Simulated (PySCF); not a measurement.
Gas-phase reaction: SiH₂(NH₂)₂ + Si → 2 HSiNH₂

Method: PySCF energies (xtb for GFN2) plus ideal-gas RRHO corrections (1 bar). † marks an energy on the PBE0/def2-TZVP geometry and frequencies; other levels use their own. MP2 and CCSD(T) freeze the core. 6-31G* has spherical d functions here. Open shells (unrestricted): Si (multiplicity 3, electronic degeneracy 9); the rest are closed-shell singlets. GFN2 has no spin-polarisation term. Spin-orbit splitting is ignored; it lowers the true energy and changes the entropy of Si. No R ln 2 is added for the mirror-image form of SiH₂(NH₂)₂. SiH₂(NH₂)₂, HSiNH₂: computed as isolated molecules; such fragments, hydroxides, amides, oligomers or adducts are transient or little studied in the gas. MP2 isn't extrapolated to the basis-set limit; its ΔH°(298 K) is -63.8 kJ in def2-SVP and -60.2 kJ in def2-TZVPP. CCSD(T) isn't extrapolated to the basis-set limit; its ΔH°(298 K) is -80.6 kJ in def2-SVP and -74.3 kJ in def2-TZVPP. The harmonic model lacks anharmonicity and excited electronic states, which grow with temperature; levels with a mode under 35 cm⁻¹ are left out. Internal rotation in SiH₂(NH₂)₂, HSiNH₂ is treated as a harmonic vibration of one conformer, which makes the entropy rough.

```json
[
 {"level": "BLYP/def2-TZVP†", "ΔE electronic, kJ": "-107", "ΔH°(298 K), kJ": "-114", "ΔS°(298 K), J/K": "32", "ΔG°(1800 K), kJ": "-151"},
 {"level": "CCSD(T)/def2-SVP†", "ΔE electronic, kJ": "-74", "ΔH°(298 K), kJ": "-81", "ΔS°(298 K), J/K": "32", "ΔG°(1800 K), kJ": "-118"},
 {"level": "GFN2-xTB", "ΔE electronic, kJ": "-83", "ΔH°(298 K), kJ": "-95", "ΔS°(298 K), J/K": "42", "ΔG°(1800 K), kJ": "-157"},
 {"level": "HF/6-31G*", "ΔE electronic, kJ": "19", "ΔH°(298 K), kJ": "13", "ΔS°(298 K), J/K": "34", "ΔG°(1800 K), kJ": "-28"},
 {"level": "MP2/def2-SVP†", "ΔE electronic, kJ": "-57", "ΔH°(298 K), kJ": "-64", "ΔS°(298 K), J/K": "32", "ΔG°(1800 K), kJ": "-102"},
 {"level": "MP2/def2-TZVPP†", "ΔE electronic, kJ": "-54", "ΔH°(298 K), kJ": "-60", "ΔS°(298 K), J/K": "32", "ΔG°(1800 K), kJ": "-98"},
 {"level": "PBE/def2-TZVP†", "ΔE electronic, kJ": "-95", "ΔH°(298 K), kJ": "-101", "ΔS°(298 K), J/K": "32", "ΔG°(1800 K), kJ": "-139"},
 {"level": "PBE0/def2-QZVP†", "ΔE electronic, kJ": "-68", "ΔH°(298 K), kJ": "-75", "ΔS°(298 K), J/K": "32", "ΔG°(1800 K), kJ": "-112"},
 {"level": "ωB97M-V/def2-TZVP†", "ΔE electronic, kJ": "-94", "ΔH°(298 K), kJ": "-100", "ΔS°(298 K), J/K": "32", "ΔG°(1800 K), kJ": "-138"},
 {"level": "ωB97X-V/def2-TZVP†", "ΔE electronic, kJ": "-77", "ΔH°(298 K), kJ": "-84", "ΔS°(298 K), J/K": "32", "ΔG°(1800 K), kJ": "-121"}
]
```
ΔH° is lowest at BLYP/def2-TZVP† and highest at HF/6-31G*. No reference value is set beside these.
